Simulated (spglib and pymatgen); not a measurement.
Space group Pm-3m (No. 221); a = 4.944 Å, b = 4.944 Å, c = 4.944 Å, α = 90.00°, β = 90.00°, γ = 90.00°

```tsv
atom	site	symmetry	x	y	z
Pm	3c	4/mm.m	0.0000	0.5000	0.5000
Pb	1a	m-3m	0.0000	0.0000	0.0000
```

### Question
Expand the sites to the full conventional cell.

### Answer
4 atoms, in fractional coordinates:

```json
[
 {"atom": "Pm", "x": "0.0000", "y": "0.5000", "z": "0.5000"},
 {"atom": "Pm", "x": "0.5000", "y": "0.0000", "z": "0.5000"},
 {"atom": "Pm", "x": "0.5000", "y": "0.5000", "z": "0.0000"},
 {"atom": "Pb", "x": "0.0000", "y": "0.0000", "z": "0.0000"}
]
```

Coordinates from mp-867189 of the Materials Project (computed, not measured). Analysis: spglib and pymatgen, 0.01 Å.
